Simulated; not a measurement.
The program is run on a sheet of Te (2 atoms in the cell), and the run fails. The aim is a self-consistent single point with DFT, PBE, plane waves, default PAW files.

Cell that was meant: a = 4.7241 Å, b = 4.7241 Å, c = 14.0000 Å, α = 90.00°, β = 90.00°, γ = 120.00°.

Part of the input:

Input for the program:
```yaml
  pseudopotentials: { kind: paw }
scf:
  occupations: { method: cold, width: 0.136 eV }
  max_iter: 2
output:
  forces: true
  eigenvalues: true
```

Output (repeated stretches shortened):

```
SCF iter   1: F=—  HF=-13958.497630 eV  |F-HF|=—  |Δ(HF+E_count)|=         —  Δρ=3.79e-3  dr2=6.57e-2  ethr=1.77e-3  ⟨swp⟩=5.6  Hψ=1861  notcnv=0
all-band conjugate gradients solve this SCF's bands
preconditioner: auto → LDOS
SCF iter   2: F=—  HF=-13958.485969 eV  |F-HF|=—  |Δ(HF+E_count)|=   1.17e-2  S|Δr|=    0.00e0  Δρ=2.52e-3  dr2=1.74e-2  ethr=2.05e-4  ⟨swp⟩=6.1  Hψ=1086  notcnv=0
Error: did not converge after 2 iterations: dr2 = 1.74e-2 (threshold 1.00e-7), under the density mixer `msr1`, which `scf.mixing.algorithm: auto` chose by the deck's other keys (type `scf.mixing.algorithm: msr1` to keep it); raise `scf.max_iter`, which need not help a stalled SCF, or adjust the mixing (`scf.mixing`) or, under a smearing, its width (`scf.occupations.width`, in either direction: another width is another result); this SCF holds its density and magnetisation to the symmetry operations that it keeps, and cannot end on a state that breaks one of them: if the state sought breaks one, re-run with `crystal.symmetry.detect: false`, without `crystal.symmetry.time_reversal: [...]
```

**Question.** What is wrong, and how is it fixed?

**Answer.** The fault is an iteration limit that is too low. The loop is cut before its threshold is met, so whatever is printed at the end is not self-consistent. To fix it, raise the limit, or leave it to the default. The run ended unconverged after 2 iterations.

An input that runs soundly differs in these lines (not the only fix; some lines may just follow from the change or write a value another way):
```diff
-  max_iter: 2
```

With that input, the run converged in 6 iterations: free energy E − TS (on the zero of these files) -13958.4838 eV; Fermi level (on the code's own zero) -1.11 eV; pressure averaged over the cell with its vacuum 2.69 GPa (DFT, PBE, plane waves, default PAW files).

On the sound input: the starting cell was generated: these elements placed on a structure prototype, without a prior relaxation; it need not be a known phase or ordering of this composition. Its lattice was rescaled in the plane by a random factor within 2.5 % of one. Spin-orbit coupling is off.
